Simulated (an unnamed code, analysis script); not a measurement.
# Calculated records

## Cr: magnetic anisotropy by several levels

Symmetry: Im-3m, No. 229, cubic system. Conventional cell: a = 2.969 Å, b = 2.969 Å, c = 2.969 Å, α = 90.00°, β = 90.00°, γ = 90.00°. Cr has 8 Cr at 2.57 Å nearest.

```yaml
method: PBEsol with U = 1 eV on Cr d (ortho-atomic projectors), PAW set soft_1 (files made for PBE); spinors with self-consistent spin–orbit coupling, one run a direction (and 2 further levels or steps)
program: the unnamed code and analysis script 1
settings_of_one_run: cutoff 420 eV, 13×13×13 k-mesh, Fermi-Dirac occupations, smearing width 0.1 eV, starting moments -2.46 2.46 μB
notes: The program’s warnings: filled band counts differ across k points. All of this holds for the antiferromagnetic order, the only one run; whether the real compound orders so is not tested.
easy_direction_among_those_tried_spin_orbit_part: not resolved
hardest_less_easiest_direction_mesh_13x13x13: 1.0e-4 meV a cell of 2 atoms
orbital_moment_of_cr_no_1_along_its_axis_moments_001: 0.0096 μB
```

On the finest mesh the differences lie under 0.005 meV, and no easy direction is named. On Cr no. 1 the orbital moment's part along the typed axis, for moments [001], is opposed to the spin, 0.34 % of it.

Measured cost of this study's runs, whether or not they are used above (unnamed code, Cr, 2 atoms, cutoff 420 eV), on shared hosts:

| run | level | k-mesh | hardware | runs | wall time |
| --- | --- | --- | --- | --- | --- |
| SCF | PBEsol+U, spin-polarised | 9×9×9 | 2 threads of Arm Neoverse V2 | 1 | 8.1 s |
| SCF, from a saved state | PBEsol+U, spin-polarised | 13×13×13 | 2 threads of Arm Neoverse V2 | 1 | 2.6 s |
| SCF | PBEsol+U, spin-orbit | 9×9×9 | 1 thread of Arm Neoverse V2 | 3 | 29 to 44 s each |
| SCF | PBEsol+U, spin-orbit | 13×13×13 | 1 thread of Arm Neoverse V2 | 6 | 69 s to 2 min each |

Each time is that of one step. Some steps read the files of earlier runs, which need not all be listed here.

[Logs and program files are shortened in this print: banners, set-up blocks, solver, clock and traceback lines can be left out without a mark of their own.]

[Logs are printed without paths, hosts, clocks, repeated set-up lines and the standing remarks that a program may print on its own settings, such as how far it seeks lower states.]

[Hosts, paths, dates, database ids (printed as entryN), source tags and the programs' standing remarks are cut or masked in the printed files.]
